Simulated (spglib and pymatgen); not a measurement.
Space group C2 (No. 5); a = 15.470 Å, b = 12.222 Å, c = 7.071 Å, α = γ = 90.00°, β = 98.64°

```json
[
 {"atom": "Na", "site": "4c", "symmetry": "1", "x": "0.2481", "y": "0.7505", "z": "0.2468"},
 {"atom": "Na", "site": "4c", "symmetry": "1", "x": "0.2497", "y": "0.4235", "z": "0.2487"},
 {"atom": "Na", "site": "4c", "symmetry": "1", "x": "0.2529", "y": "0.0765", "z": "0.2515"},
 {"atom": "Na", "site": "2a", "symmetry": "2", "x": "0.0000", "y": "0.5855", "z": "0.0000"},
 {"atom": "Na", "site": "2b", "symmetry": "2", "x": "0.5000", "y": "0.9223", "z": "0.5000"},
 {"atom": "Na", "site": "2a", "symmetry": "2", "x": "0.0000", "y": "0.9092", "z": "0.0000"},
 {"atom": "Sm", "site": "2b", "symmetry": "2", "x": "0.5000", "y": "0.5822", "z": "0.5000"},
 {"atom": "Si", "site": "4c", "symmetry": "1", "x": "0.4233", "y": "0.2473", "z": "0.4676"},
 {"atom": "Si", "site": "4c", "symmetry": "1", "x": "0.0760", "y": "0.2523", "z": "0.0216"},
 {"atom": "Se", "site": "4c", "symmetry": "1", "x": "0.3823", "y": "0.4107", "z": "0.6069"},
 {"atom": "Se", "site": "4c", "symmetry": "1", "x": "0.3750", "y": "0.9050", "z": "0.1109"},
 {"atom": "Se", "site": "4c", "symmetry": "1", "x": "0.3749", "y": "0.0973", "z": "0.6157"},
 {"atom": "Se", "site": "4c", "symmetry": "1", "x": "0.1170", "y": "0.0944", "z": "0.8741"},
 {"atom": "Se", "site": "4c", "symmetry": "1", "x": "0.3748", "y": "0.2513", "z": "0.1472"},
 {"atom": "Se", "site": "4c", "symmetry": "1", "x": "0.1181", "y": "0.2417", "z": "0.3504"}
]
```

How many optical modes are there at Γ, of which symmetry, and which show in IR and Raman spectra?

Point group 2, 26 atoms in the primitive cell, 78 modes. Γ = 37A + 41B. Acoustic: A + 2B. IR active: 36A + 39B. Raman active: 36A + 39B. Silent: none. (Labels as in phonopy's character tables, standard setting.)

The structure is the DFT-relaxed one (GGA, GGA+U or r2SCAN) of Materials Project entry mp-1220844. By spglib and pymatgen, symprec 0.01 Å.
